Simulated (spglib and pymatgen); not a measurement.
## Cs2NiO2 in I4/mmm

Space group I4/mmm (No. 139); a = 4.404 Å, b = 4.404 Å, c = 13.583 Å, α = 90.00°, β = 90.00°, γ = 90.00°

| atom | site | symmetry | x | y | z |
|---|---|---|---|---|---|
| Cs | 4e | 4mm | 0.0000 | 0.0000 | 0.3492 |
| Ni | 2a | 4/mmm | 0.0000 | 0.0000 | 0.0000 |
| O | 4e | 4mm | 0.0000 | 0.0000 | 0.1243 |

Task: How many optical modes are there at Γ, of which symmetry, and which show in IR and Raman spectra?

Result: Point group 4/mmm, 5 atoms in the primitive cell, 15 modes. Γ = 2A1g + 2Eg + 3A2u + 3Eu. Acoustic: A2u + Eu. IR active: 2A2u + 2Eu. Raman active: 2A1g + 2Eg. Silent: none. (Labels as in phonopy's character tables, standard setting.)

Structure: Materials Project mp-755100, relaxed with DFT. (spglib and pymatgen; tolerance 0.01 Å.)
